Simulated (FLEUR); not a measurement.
# Collinear magnetic orders of 1 ML Fe on Cu(001), 2 substrate layers with FLEUR, part 3 of 3

A self-consistent run ends on one state, which hangs on the start. Several orders of 1 ML Fe on Cu(001), 2 substrate layers are started in FLEUR and their energies compared.

FLEUR MaX-R8.1; LDA (VWN); all-electron FLAPW film, Dirac cores, scalar-relativistic bands.

So far, largest spin moment in the muffin-tin sphere (μB): step 2 (run 1 (ferro +)) 2.79; step 3 (run 2 (antiferro q=(0,1/2,0) +-)) 2.64; step 4 (run 3 (antiferro q=(1/2,1/2,0) +-)) 2.57.

**5. Start 4: no spin polarisation**

A spinless run gives the zero against which the gain from the moments is read.

The k list default-1 (kpts.xml, not shown) is a Γ-centred 10×10×1 mesh.

Input file inp.xml:

```
<?xml version="1.0" encoding="UTF-8" standalone="no"?>
<fleurInput fleurInputVersion="0.39">
   <comment>
      FeCu2
   </comment>
   <calculationSetup>
      <cutoffs Kmax="3.6" Gmax="10.8" GmaxXC="10.8" numbands="0"/>
      <scfLoop itmax="120" minDistance="0.00002" maxIterBroyd="15" imix="Anderson" alpha="0.03" precondParam="0.0" spinf="2.0" sdNocoIR="T"/>
      <coreElectrons ctail="T" frcor="F" kcrel="0" coretail_lmax="0"/>
      <xcFunctional name="vwn" relativisticCorrections="F"/>
      <magnetism jspins="1"/>
      <soc l_soc="F" theta="0.0" phi="0.0" spav="F"/>
      <expertModes spex="0" secvar="F"/>
      <geometryOptimization l_f="F" forcealpha="1.0" forcemix="BFGS" epsdisp="0.00001" epsforce="0.00001"/>
      <ldaU l_linMix="F" mixParam="0.05" spinf="1.0"/>
   </calculationSetup>
   <cell>
      <bzIntegration valenceElectrons="38.0" mode="hist" fermiSmearingEnergy="0.00183747">
         <kPointListSelection listName="default-1"/>
         <xi:include xmlns:xi="http://www.w3.org/2001/XInclude" href="kpts.xml"> </xi:include>
      </bzIntegration>
      <xi:include xmlns:xi="http://www.w3.org/2001/XInclude" href="sym.xml"> </xi:include>
      <filmLattice scale="1.0" dVac="12.14" dTilda="14.64">
         <bravaisMatrixFilm>
            <row-1>    4.8305009121673983     0.0000000000000000</row-1>
            <row-2>    0.0000000000000000     4.8305009121673983</row-2>
         </bravaisMatrixFilm>
         <vacuumEnergyParameters vacuum="1" spinUp="-.25" spinDown="-.25"/>
         <vacuumEnergyParameters vacuum="2" spinUp="-.25" spinDown="-.25"/>
      </filmLattice>
   </cell>
   <atomSpecies>
      <species name="Copper (Cu)" element="Cu" atomicNumber="29">
         <mtSphere radius="2.28" gridPoints="753" logIncrement="0.016"/>
         <atomicCutoffs lmax="8" lnonsphr="6"/>
         <electronConfig flipSpins="F">
            <coreConfig>(1s1/2) (2s1/2) (2p1/2) (2p3/2) (3s1/2) (3p1/2) (3p3/2)</coreConfig>
            <valenceConfig>(4s1/2) (3d3/2) (3d5/2)</valenceConfig>
            <stateOccupation state="(4s1/2)" spinUp="0.500000" spinDown="0.500000"/>
         </electronConfig>
         <energyParameters s="4" p="4" d="3" f="4"/>
      </species>
      <species name="Iron (Fe)" element="Fe" atomicNumber="26">
         <mtSphere radius="2.28" gridPoints="753" logIncrement="0.016"/>
         <atomicCutoffs lmax="8" lnonsphr="6"/>
         <electronConfig flipSpins="F">
            <coreConfig>(1s1/2) (2s1/2) (2p1/2) (2p3/2)</coreConfig>
            <valenceConfig>(3s1/2) (3p1/2) (3p3/2) (4s1/2) (3d3/2) (3d5/2)</valenceConfig>
            <stateOccupation state="(3d3/2)" spinUp="1.200000" spinDown="1.200000"/>
            <stateOccupation state="(3d5/2)" spinUp="1.800000" spinDown="1.800000"/>
         </electronConfig>
         <energyParameters s="4" p="4" d="3" f="4"/>
         <lo type="SCLO" l="0" n="3" eDeriv="0"/>
         <lo type="SCLO" l="1" n="3" eDeriv="0"/>
      </species>
   </atomSpecies>
   <atomGroups>
      <atomGroup species="Copper (Cu)">
         <filmPos label="                   1">.0000000000 .0000000000 -3.3914075774</filmPos>
         <force calculate="T" relaxXYZ="TTT"/>
      </atomGroup>
      <atomGroup species="Copper (Cu)">
         <filmPos label="                   2">1.000/2.000 1.000/2.000 .0242644641</filmPos>
         <force calculate="T" relaxXYZ="TTT"/>
      </atomGroup>
      <atomGroup species="Iron (Fe)">
         <filmPos label="                   3">.0000000000 .0000000000 3.3914075774</filmPos>
         <force calculate="T" relaxXYZ="TTT"/>
      </atomGroup>
   </atomGroups>
   <output dos="F" band="F" slice="F">
      <bandDOS minEnergy="-.5*Htr" maxEnergy="0.5*Htr" sigma="0.015" storeEVData="T"/>
      <plotting iplot="0" polar="F">
         <plot TwoD="T" vec1="  1.0  0.0  0.0" vec2="  0.0  1.0  0.0" vec3="  0.0  0.0  1.0" zero="  0.0  0.0 -0.5" file="plot"/>
      </plotting>
      <moessbauerParams electricFieldGradient="F" isomerShift="F" coreHyperfine="F" valenceHyperfine="F"/>
   </output>
</fleurInput>
```

Input file crystal.txt:

```
FeCu2
&input film=T cartesian=F /
2.55619100000  0.00000000000  0.00000000000
0.00000000000  2.55619100000  0.00000000000
0.00000000000  0.00000000000  1.00000000000
1.8897261246
1.0 1.0 1.0

3
29 0.00000000000  0.00000000000  -3.39140757737
29 0.50000000000  0.50000000000  0.02426446405
26 0.00000000000  0.00000000000  3.39140757737

&kpt div1=10 div2=10 div3=1 gamma=T /
```

Run with:

```bash
$ OMP_NUM_THREADS=1 inpgen -f crystal.txt > inpgen.log  # inp.xml is then edited as shown
$ OMP_NUM_THREADS=1 mpirun -n 4 fleur_MPI > fleur.log
```

Output:

```text
[banner, memory and clock lines left out]
Welcome to FLEUR        (www.flapw.de)
      MaX-Release 8.1          (www.max-centre.eu)

 ========== k-point set info ==========
 Selected k-point list: default-1
 k-point list type: mesh
 0 x 0 x 0
 Number of k points: 24

 [... set-up left out ...]
 Iteration:     1   Distance:     120.17750851 me/bohr^3
 Iteration:     2   Distance:      53.90136874 me/bohr^3
 Iteration:     3   Distance:      33.42800179 me/bohr^3
 Iteration:     4   Distance:      26.55058411 me/bohr^3
 Iteration:     5   Distance:      11.12739350 me/bohr^3
[...]
<FermiEnergy value="-0.1970197607" units="Htr"/>
         [... left out ...]
         <totalEnergy value="    -4575.4700152783" units="Htr">
            <sumOfEigenvalues value="    -2664.9450195562">
               <coreElectrons value="-2636.8730964014"/>
               <valenceElectrons value="-28.0719231549"/>
            </sumOfEigenvalues>
         [... left out ...]
            <freeEnergy value="-4575.4717602158"/>
            <extrapolationTo0K value="-4575.4708877471"/>
         </totalEnergy>
         <densityConvergence units="me/bohr^3">
            <chargeDensity spin="1" distance="0.0000180282"/>
         </densityConvergence>
      </iteration>
```

The job ended after 16 s (4 MPI ranks of Arm Neoverse V2, shared host; peak memory 0.23 GiB).

Numbers from this step:

```
free energy                                                       : -124504.9293 eV
program's band gap on this mesh (in a metal only a level spacing) : 0 eV
final state                                                       : non-magnetic (no spin polarisation)
```

It lies 699 meV a seeded atom over the first start.

**6. An attempt with other settings**

An input with a fault is tried, to see how the program answers.

Input file inp.xml:

```
<?xml version="1.0" encoding="UTF-8" standalone="no"?>
<fleurInput fleurInputVersion="0.39">
   <comment>
      FeCu2
   </comment>
   <calculationSetup>
      <cutoffs Kmax="3.6" Gmax="10.8" GmaxXC="10.8" numbands="0"/>
      <scfLoop itmax="100" minDistance="0.00002" maxIterBroyd="15" imix="Anderson" alpha="0.03" precondParam="0.0" spinf="2.0" sdNocoIR="T"/>
      <coreElectrons ctail="T" frcor="F" kcrel="0" coretail_lmax="0"/>
      <xcFunctional name="vwn" relativisticCorrections="F"/>
      <magnetism jspins="2" fixed_moment="40.0"/>
      <soc l_soc="F" theta="0.0" phi="0.0" spav="F"/>
      <expertModes spex="0" secvar="F"/>
      <geometryOptimization l_f="F" forcealpha="1.0" forcemix="BFGS" epsdisp="0.00001" epsforce="0.00001"/>
      <ldaU l_linMix="F" mixParam="0.05" spinf="1.0"/>
   </calculationSetup>
   <cell>
      <bzIntegration valenceElectrons="38.0" mode="hist" fermiSmearingEnergy="0.00183747">
         <kPointListSelection listName="default-1"/>
         <xi:include xmlns:xi="http://www.w3.org/2001/XInclude" href="kpts.xml"> </xi:include>
      </bzIntegration>
      <xi:include xmlns:xi="http://www.w3.org/2001/XInclude" href="sym.xml"> </xi:include>
      <filmLattice scale="1.0" dVac="12.14" dTilda="14.64">
         <bravaisMatrixFilm>
            <row-1>    4.8305009121673983     0.0000000000000000</row-1>
            <row-2>    0.0000000000000000     4.8305009121673983</row-2>
         </bravaisMatrixFilm>
         <vacuumEnergyParameters vacuum="1" spinUp="-.25" spinDown="-.25"/>
         <vacuumEnergyParameters vacuum="2" spinUp="-.25" spinDown="-.25"/>
      </filmLattice>
   </cell>
   <atomSpecies>
      <species name="Copper (Cu)" element="Cu" atomicNumber="29">
         <mtSphere radius="2.28" gridPoints="753" logIncrement="0.016"/>
         <atomicCutoffs lmax="8" lnonsphr="6"/>
         <electronConfig flipSpins="F">
            <coreConfig>(1s1/2) (2s1/2) (2p1/2) (2p3/2) (3s1/2) (3p1/2) (3p3/2)</coreConfig>
            <valenceConfig>(4s1/2) (3d3/2) (3d5/2)</valenceConfig>
            <stateOccupation state="(4s1/2)" spinUp="0.500000" spinDown="0.500000"/>
         </electronConfig>
         <energyParameters s="4" p="4" d="3" f="4"/>
      </species>
      <species name="Iron (Fe) 2.801" element="Fe" atomicNumber="26">
         <mtSphere radius="2.28" gridPoints="753" logIncrement="0.016"/>
         <atomicCutoffs lmax="8" lnonsphr="6"/>
         <electronConfig flipSpins="F">
            <coreConfig>(1s1/2) (2s1/2) (2p1/2) (2p3/2)</coreConfig>
            <valenceConfig>(3s1/2) (3p1/2) (3p3/2) (4s1/2) (3d3/2) (3d5/2)</valenceConfig>
            <stateOccupation state="(3d3/2)" spinUp="1.4005" spinDown="0.9995"/>
            <stateOccupation state="(3d5/2)" spinUp="3.0" spinDown="0.6"/>
         </electronConfig>
         <energyParameters s="4" p="4" d="3" f="4"/>
         <lo type="SCLO" l="0" n="3" eDeriv="0"/>
         <lo type="SCLO" l="1" n="3" eDeriv="0"/>
      </species>
   </atomSpecies>
   <atomGroups>
      <atomGroup species="Copper (Cu)">
         <filmPos label="                   1">.0000000000 .0000000000 -3.3914075774</filmPos>
         <force calculate="T" relaxXYZ="TTT"/>
      </atomGroup>
      <atomGroup species="Copper (Cu)">
         <filmPos label="                   2">1.000/2.000 1.000/2.000 .0242644641</filmPos>
         <force calculate="T" relaxXYZ="TTT"/>
      </atomGroup>
      <atomGroup species="Iron (Fe) 2.801">
         <filmPos label="                   3">.0000000000 .0000000000 3.3914075774</filmPos>
         <force calculate="T" relaxXYZ="TTT"/>
      </atomGroup>
   </atomGroups>
   <output dos="F" band="F" slice="F">
      <bandDOS minEnergy="-.5*Htr" maxEnergy="0.5*Htr" sigma="0.015" storeEVData="T"/>
      <plotting iplot="0" polar="F">
         <plot TwoD="T" vec1="  1.0  0.0  0.0" vec2="  0.0  1.0  0.0" vec3="  0.0  0.0  1.0" zero="  0.0  0.0 -0.5" file="plot"/>
      </plotting>
      <moessbauerParams electricFieldGradient="F" isomerShift="F" coreHyperfine="F" valenceHyperfine="F"/>
   </output>
</fleurInput>
```

Input file crystal.txt:

```
FeCu2
&input film=T cartesian=F /
2.55619100000  0.00000000000  0.00000000000
0.00000000000  2.55619100000  0.00000000000
0.00000000000  0.00000000000  1.00000000000
1.8897261246
1.0 1.0 1.0

3
29 0.00000000000  0.00000000000  -3.39140757737
29 0.50000000000  0.50000000000  0.02426446405
26 0.00000000000  0.00000000000  3.39140757737 : 2.801

&kpt div1=10 div2=10 div3=1 gamma=T /
```

Output:

```text
[banner, memory and clock lines left out]
Welcome to FLEUR        (www.flapw.de)
      MaX-Release 8.1          (www.max-centre.eu)

 ========== k-point set info ==========
 Selected k-point list: default-1
 k-point list type: mesh
 0 x 0 x 0
 Number of k points: 24

 ------------Calculation Setup---------------------------
 Number of PE/node        :            4
 Number of OMP-threads    :            1
 k-points in parallel     :            4
 pe's per k-point         :            1
 No of k-point loops      :            6
 Eigenvalue solver        :       lapack
 Number of basis functions:          300
 Approximate size of matrices (H+S) per k-point:         0.003 GB
**************FLEUR-Error*****************
Error message: Not enough wavefunctions
Error occurred in subroutine: fermie
Error from PE:0/4
*****************************************

Memory (rank 0): 0.055 GB (peak 0.060 GB)
```

Run time: 3.4 s. Hardware: 4 MPI ranks; peak memory 0.21 GiB.

The input passed the program's checks, and the first cycle failed.

The program's message: “Not enough wavefunctions”

The fault in the input: a fixed moment that the cell can't hold.

The target is far beyond the moments that this cell's electrons form.

**7. Energies of the orders**

Free energies are divided by the number of seeded atoms, so that cells of unlike size compare. Wavevectors q in the names are fractions of the primitive cell's reciprocal vectors.

Orders:

```
                     start        final state  typed order kept  energy over the lowest (meV a seeded atom)  largest sphere moment (μB)  net moment (μB a primitive cell)  mesh matched  CPU time (s)
                   ferro +      ferromagnetic               yes                                           0                       2.794                             2.874           yes         138.8
  antiferro q=(0,1/2,0) +-  antiferromagnetic               yes                                       192.1                       2.642                                 0           yes         545.1
antiferro q=(1/2,1/2,0) +-  antiferromagnetic               yes                                       347.6                       2.566                                 0           yes         586.4
      no spin polarisation       non-magnetic                 -                                       699.4                           0                                 0           yes         62.77
```

**8. Summary of results**

```json
{
  "lowest state found": "ferromagnetic (typed ferro +)",
  "largest site spin moment": "2.79 μB",
  "next finished state": "antiferromagnetic, 192 meV a seeded atom higher",
  "energy gained by spin polarisation": "699 meV a seeded atom"
}
```

In words: The lowest state found is ferromagnetic, reached from the start ferro +, with moments up to 2.79 μB. The next finished state costs 192 meV a seeded atom. Only 4 starts were tried; other patterns of signs, canted and longer-period orders were not. A substrate of 2 unrelaxed layers is a model; thickness and relaxation can move these numbers.

[Logs and program files are shortened in this print: banners, set-up blocks, solver, clock and traceback lines can be left out without a mark of their own.]

[Logs are printed without paths, hosts, clocks, repeated set-up lines and the standing remarks that a program may print on its own settings, such as how far it seeks lower states.]

[Hosts, paths, dates, database ids (printed as entryN), source tags and the programs' standing remarks are cut or masked in the printed files.]

[Where a cell is said to come from a database of computed structures, the database is the Materials Project.]
